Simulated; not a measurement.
Species: PbBr2, charge -1, multiplicity 2. 
Structure (B3LYP-D3(BJ)/def2-TZVP minimum search):
```xyz
3

Pb     0.0060    -0.0079     0.7953
Br     1.2110    -1.8292    -0.9592
Br    -1.2250     1.8478    -0.9042
```
Charge -1, spin multiplicity 2.

Basis-set convergence of Hartree-Fock and CCSD(T) correlation energies (hartree) with the program. Valence correlation only, unless marked. Open shells are spin-unrestricted. Spin-orbit coupling is left out. Frozen are the shells of the preceding noble gas and the d and f shells that filled before the atom's block. Past Kr the def2 sets carry scalar-relativistic core potentials. This anion needs diffuse functions, which these sets lack.

| basis | functions | E(HF) | E(corr, CCSD(T)) |
|---|---|---|---|
| def2-SVP | 90 | -5336.21190 | -0.32327 |
| def2-TZVPP | 146 | (withheld) | (withheld) |

**Question.** Complete the blanks.

**Answer.** 
- def2-TZVPP, E(HF): -5336.85457
- def2-TZVPP, E(corr, CCSD(T)): -0.44244
